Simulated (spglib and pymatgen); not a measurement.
## Pr$_{7}$O$_{12}$ in R-3

```cif
data_O36Pr21
_chemical_formula_sum 'Pr21 O36'
_space_group_name_H-M_alt 'R-3 :H'
_space_group_IT_number 148
_space_group_name_Hall '-R 3'
_cell_length_a 10.58555
_cell_length_b 10.58555
_cell_length_c 9.81574
_cell_angle_alpha 90.000
_cell_angle_beta 90.000
_cell_angle_gamma 120.000
loop_
_atom_site_label
_atom_site_type_symbol
_atom_site_symmetry_multiplicity
_atom_site_Wyckoff_symbol
_atom_site_fract_x
_atom_site_fract_y
_atom_site_fract_z
_atom_site_occupancy
Pr1 Pr 3 a 0.00000 0.00000 0.00000 1
Pr2 Pr 18 f 0.28368 0.40717 0.01541 1
O1 O 18 f 0.21966 0.17244 0.10601 1
O2 O 18 f 0.04034 0.22149 0.39927 1
```

### Question
Which tensor components does the point group allow?

### Answer
| Property | Result |
|---|---|
| Point group | -3 |
| Centre of inversion | yes |
| Chiral (Sohncke) group | no |
| Spontaneous polarisation | forbidden |
| Dielectric tensor | 2 independent; non-zero ε11, ε22, ε33 |
| Piezoelectric tensor | all zero |
| Elastic tensor | 7 independent; non-zero C11, C12, C13, C14, C15, C22, C23, C24, C25, C33, C44, C46, C55, C56, C66 |

(Cartesian frame: a along x, b in the xy plane; Voigt indices.)

The structure is the DFT-relaxed one (GGA, GGA+U or r2SCAN) of Materials Project entry mp-22671. By spglib and pymatgen, symprec 0.01 Å.
